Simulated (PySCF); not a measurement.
Gas-phase reaction: SnO₂ + SnCl₄ → 2 SnCl₂ + O₂

Method: PySCF energies (xtb for GFN2) plus ideal-gas RRHO corrections (1 bar). † marks an energy on the PBE0/def2-TZVP geometry and frequencies; other levels use their own. MP2 and CCSD(T) freeze the core. Open shells (unrestricted): O₂ (multiplicity 3); the rest are closed-shell singlets. GFN2 has no spin-polarisation term. B3LYP is the form with VWN-RPA correlation. Sn: scalar-relativistic def2 core potential, no spin-orbit coupling. SnO₂: computed as isolated molecules; such fragments, hydroxides, amides, oligomers or adducts are transient or little studied in the gas. MP2 isn't extrapolated to the basis-set limit; its ΔH°(298 K) is 39.9 kJ in def2-SVP and 92.5 kJ in def2-TZVPP. CCSD(T) isn't extrapolated to the basis-set limit; its ΔH°(298 K) is -21.8 kJ in def2-SVP and 47.4 kJ in def2-TZVPP. The harmonic model lacks anharmonicity and excited electronic states, which grow with temperature; levels with a mode under 35 cm⁻¹ are left out. Soft modes under 120 cm⁻¹ make the harmonic entropy rough for SnCl₄, SnCl₂. Warning, large T1 diagnostic: SnO₂ (CCSD(T)/def2-SVP†, CCSD(T)/def2-TZVPP†).

```csv
level,"ΔE electronic, kJ","ΔH°(298 K), kJ","ΔS°(298 K), J/K","ΔG°(2000 K), kJ"
B3LYP/def2-TZVP†,-39,-43,193,-397
BLYP/def2-TZVP†,-25,-29,193,-382
CCSD(T)/def2-SVP†,-18,-22,193,-375
CCSD(T)/def2-TZVPP†,51,47,193,-306
GFN2-xTB,36,34,172,-274
MP2/def2-TZVPP†,96,92,193,-261
PBE/def2-TZVP†,3,-1,193,-354
PBE0/def2-TZVP,-23,-26,193,-380
LDA/def2-TZVP†,50,46,193,-307
ωB97M-V/def2-TZVP†,-2,-6,193,-359
ωB97X-V/def2-TZVP†,-1,-4,193,-358
```
ΔH° is lowest at B3LYP/def2-TZVP† and highest at MP2/def2-TZVPP†. No reference value is set beside these.
